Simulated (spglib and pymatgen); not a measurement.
**Zn5B3Rh7: a form to analyse**

Zn$_{5}$B$_{3}$Rh$_{7}$: orthorhombic, a = 11.0162 Å, b = 2.8374 Å, c = 11.6948 Å, α = 90.00°, β = 90.00°, γ = 90.00°.

Q: Compute d for (210) and (223) and their interplanar angle.

A: d(210) = 2.522 Å, d(223) = 1.296 Å, angle between normals 23.1°; both lie in the zone [3 -6 2].

Q: Give the spacings of the planes (2 -2 3) and (-1 0 1) and the angle between them.

A: d(2 -2 3) = 1.296 Å, d(-1 0 1) = 8.019 Å, angle between normals 86.8°; both lie in the zone [-2 -5 -2].

Q: Give the spacings of the planes (-2 -1 3) and (-1 2 -1) and the angle between them.

A: d(-2 -1 3) = 2.118 Å, d(-1 2 -1) = 1.397 Å, angle between normals 138.7°; both lie in the zone [-1 -1 -1].

The structure is the DFT-relaxed one (GGA, GGA+U or r2SCAN) of Materials Project entry mp-510697. Analysis: spglib and pymatgen, 0.01 Å.
